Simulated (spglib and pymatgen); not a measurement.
Space group P6₃/mmc (No. 194); a = b = 6.1838 Å, c = 5.7578 Å, α = β = 90.00°, γ = 120.00°

| atom | site | symmetry | x | y | z |
|---|---|---|---|---|---|
| Pr | 2d | -6m2 | 0.6667 | 0.3333 | 0.2500 |
| Cr | 2a | -3m. | 0.0000 | 0.0000 | 0.0000 |
| Ge | 6h | mm2 | 0.1920 | 0.3840 | 0.2500 |

Problem. How many optical modes are there at Γ, of which symmetry, and which show in IR and Raman spectra?

Solution. Point group 6/mmm, 10 atoms in the primitive cell, 30 modes. Γ = A1g + A2g + 2B1g + E1g + 3E2g + 3A2u + B1u + 2B2u + 4E1u + 2E2u. Acoustic: A2u + E1u. IR active: 2A2u + 3E1u. Raman active: A1g + E1g + 3E2g. Silent: A2g + 2B1g + B1u + 2B2u + 2E2u. (Labels as in phonopy's character tables, standard setting.)

Structure: Materials Project mp-13007, relaxed with DFT. Analysis: spglib and pymatgen, 0.01 Å.
